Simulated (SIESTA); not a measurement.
Input and output of a relaxation of the atoms for CaMg (Pmm2, 4 atoms in the cell) (SIESTA).

Level of theory: LDA PW92, numerical atomic orbitals DZP, PseudoDojo LDA standard norm-conserving potentials (rewritten from UPF to PSML) run with SIESTA.

The change in words: one atom moved by 0.15 angstrom; MD.TypeOfRun: default → CG; MD.Steps: default → 40; MD.MaxForceTol: default → 0.03 eV/Ang. Reference geometry:
```
CaMg
1.0
    5.69089     0.00000     0.00000
    0.00000     3.90916     0.00000
    0.00000     0.00000     5.71262
Ca Mg
2 2
Direct
  0.75000   0.50000   0.74543
  0.25000   0.50000   0.25457
  0.75000   0.00000   0.24229
  0.25000   0.00000   0.75771
```

Reference input (self-consistent single point, DFT, LDA PW92, numerical atomic orbitals DZP, PseudoDojo LDA standard norm-conserving potentials (rewritten from UPF to PSML)): XC.functional = LDA; XC.authors = PW92; potentials = PseudoDojo LDA standard; PAO.BasisSize = DZP; PAO.EnergyShift = 0.01 Ry; MeshCutoff = 300 Ry; kgrid.MonkhorstPack = 6 9 6; OccupationFunction = FD; ElectronicTemperature = 0.1 eV; MaxSCFIterations = 150; SCF.Mixer.Method = Pulay; SCF.Mixer.Weight = 0.1. This run's input differs from it in these lines:

```diff
@@ -18,3 +18,3 @@
 %block AtomicCoordinatesAndAtomicSpecies
-     4.268169750    1.954579500    4.258359072  1
+     4.268169750    1.954579500    4.408361074  1
      1.422723250    1.954579500    1.454261928  1
@@ -43,2 +43,5 @@
 Diag.ParallelOverK           true
+MD.TypeOfRun                 CG
+MD.Steps                     40
+MD.MaxForceTol               0.03 eV/Ang
 WriteForces                  true
```

Output, abridged:

```
        iscf     Eharris(eV)        E_KS(eV)     FreeEng(eV)     dDmax    Ef(eV) dHmax(eV)
   scf:    1    -5317.512913    -5325.747169    -5325.819304  0.861899 -3.132329  3.537873
   scf:    2    -5325.843943    -5325.795898    -5325.867907  0.026195 -3.143841  3.129122
   scf:    3    -5326.070645    -5325.949292    -5326.020523  0.171818 -3.227293  0.144139
   scf:    4    -5325.950343    -5325.949952    -5326.021223  0.005395 -3.231286  0.104245
   scf:    5    -5325.950089    -5325.950022    -5326.021301  0.000659 -3.231290  0.090128
   scf:    6    -5325.950355    -5325.950218    -5326.021559  0.004512 -3.231823  0.002942
   scf:    7    -5325.950214    -5325.950216    -5326.021559  0.000775 -3.231970  0.008230
   scf:    8    -5325.950230    -5325.950224    -5326.021561  0.000282 -3.232020  0.002147
mix: Pulay -- inversion failed, > SVD [rank/size] 6 / 7
   scf:    9    -5325.950229    -5325.950226    -5326.021561  0.000172 -3.232041  0.000243
   scf:   10    -5325.950226    -5325.950226    -5326.021561  0.000011 -3.232063  0.000161
   scf:   11    -5325.950226    -5325.950226    -5326.021561  0.000007 -3.232071  0.000076
SCF Convergence by DM+H criterion
max |DM_out - DM_in|         :     0.0000072236
max |H_out - H_in|      (eV) :     0.0000757768
SCF cycle converged after 11 iterations

Using DM_out to compute the final energy and forces

siesta: E_KS(eV) =            -5325.9502

siesta: E_KS - E_eggbox =     -5325.9502

siesta: Atomic forces (eV/Ang):
     1   -0.000000   -0.000000   -0.654589
     2    0.000000   -0.000000    0.172985
     3   -0.000000   -0.000000    0.479660
     4   -0.000000    0.000000   -0.000915
   Tot   -0.000000   -0.000000   -0.002859
   Max    0.654589
   Res    0.239528    sqrt( Sum f_i^2 / 3N )
   Max    0.654589    constrained

Stress tensor Voigt[x,y,z,yz,xz,xy] (kbar):      -16.00      -19.03      -15.00       -0.00        0.00        0.00
(Free)E + p*V (eV/cell)    -5324.6985
   [... lines left out ...]
outcell: Cell volume (Ang**3)        :    127.0864
        iscf     Eharris(eV)        E_KS(eV)     FreeEng(eV)     dDmax    Ef(eV) dHmax(eV)
siesta: FreeEng =     -5326.070336
   [... lines left out ...]
siesta:    -0.009817    0.000000    0.000000
siesta:     0.000000   -0.010964    0.000000
siesta:     0.000000    0.000000   -0.008097

siesta: Cell volume =        127.086426 Ang**3

siesta: Pressure (static):
siesta:                Solid            Molecule  Units
siesta:           0.00010484          0.00010475  Ry/Bohr**3
siesta:           0.00962606          0.00961793  eV/Ang**3
siesta:          15.42265561         15.40962832  kBar
```

The run converged. 

Summary of the result:
```
Item                                          Value
------------------------------------  -------------
Free energy E − TS                    -5326.0703 eV
Fermi level (on the code's own zero)       -3.23 eV
Pressure                                   1.54 GPa
Largest force (vector length)            0.003 eV/Å
Relaxation steps                                  6
```

The starting cell comes from a database of computed structures (which also holds hypothetical and non-ambient phases and stackings), without a prior relaxation at this level. Its lattice was rescaled by up to half a per cent. For this run, on top of that: one atom moved by 0.15 angstrom. Values carry the incompleteness of an atom-centred basis.

Cost on one core of a shared machine: roughly 30 s.
